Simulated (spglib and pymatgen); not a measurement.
Total pair distribution g(r) of the ideal crystal, all pairs weighted alike, broadened by a Gaussian of σ = 0.08 Å:

| r (Å) | g(r) |
|---|---|
| 2.0 | 0.00 |
| 2.1 | 0.01 |
| 2.2 | 0.22 |
| 2.3 | 1.04 |
| 2.4 | 2.02 |
| 2.5 | 1.76 |
| 2.6 | 0.79 |
| 2.7 | 1.14 |
| 2.8 | 2.48 |
| 2.9 | 2.89 |
| 3.0 | 2.49 |
| 3.1 | 1.85 |
| 3.2 | 1.57 |
| 3.3 | 0.83 |
| 3.4 | 0.36 |
| 3.5 | 0.21 |
| 3.6 | 0.34 |
| 3.7 | 0.19 |
| 3.8 | 0.31 |
| 3.9 | 0.82 |
| 4.0 | 1.26 |
| 4.1 | 1.09 |
| 4.2 | 1.01 |
| 4.3 | 0.96 |
| 4.4 | 0.52 |
| 4.5 | 0.43 |
| 4.6 | 0.68 |
| 4.7 | 1.23 |
| 4.8 | 1.18 |
| 4.9 | 1.19 |
| 5.0 | 1.15 |
| 5.1 | 1.54 |
| 5.2 | 1.44 |
| 5.3 | 0.84 |
| 5.4 | 0.95 |
| 5.5 | 1.05 |
| 5.6 | 1.20 |
| 5.7 | 0.92 |
| 5.8 | 1.00 |
| 5.9 | 1.17 |
| 6.0 | 0.83 |

Q: To which candidate does the pair distribution belong?
A) TmGa4Ni, Cmcm (No. 63), a = 4.0400 Å, b = 14.9698 Å, c = 6.5076 Å, α = β = γ = 90.00°
B) Tm2GaNi2, Immm (No. 71), a = 4.1443 Å, b = 5.2602 Å, c = 8.0096 Å, α = β = γ = 90.00°
C) TmGaNi, Pnma (No. 62), a = 6.7175 Å, b = 4.2317 Å, c = 7.1911 Å, α = β = γ = 90.00°
D) Tm(NiGe)2, I4/mmm (No. 139), a = b = 4.0078 Å, c = 9.6687 Å, α = β = γ = 90.00°

A: A, TmGa4Ni, Cmcm (No. 63), a = 4.0400 Å, b = 14.9698 Å, c = 6.5076 Å, α = β = γ = 90.00°

Other candidates: TmGaNi, DFT-relaxed, Materials Project mp-1101855; Tm(NiGe)2, DFT-relaxed, Materials Project mp-4195; Tm2GaNi2, DFT-relaxed, Materials Project mp-1207025.

The structure is the DFT-relaxed one (GGA, GGA+U or r2SCAN) of Materials Project entry mp-1095433. (spglib and pymatgen; tolerance 0.01 Å.)
